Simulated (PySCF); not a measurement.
Gas-phase reaction: GeCl₂ + Br₂ → GeBr₂ + 2 Cl

Method: PySCF energies plus ideal-gas RRHO corrections (1 bar). † marks an energy on the PBE0/def2-TZVP geometry and frequencies; other levels use their own. MP2 freezes the core. 6-31G* has spherical d functions here. Open shells (unrestricted): Cl (multiplicity 2); the rest are closed-shell singlets. Spin-orbit splitting is ignored; it lowers the true energy and changes the entropy of Cl. B3LYP is the form with VWN-RPA correlation. Br, Ge: all electrons, no relativistic terms. MP2 isn't extrapolated to the basis-set limit.

B3LYP/6-31G* gives ΔH°(298 K) = 277 kJ.

Task: What do PBE0/def2-TZVP, MP2/def2-SVP†, HF/6-31G* give?

Result: PBE0/def2-TZVP: 309 kJ; MP2/def2-SVP†: 249 kJ; HF/6-31G*: 120 kJ. For scale, ΔH°(298 K) is 277 kJ at this level, 318 kJ at ωB97M-V/def2-TZVP†, and runs from 120 to 402 kJ over the 20 levels computed († marks an energy on the PBE0/def2-TZVP geometry).
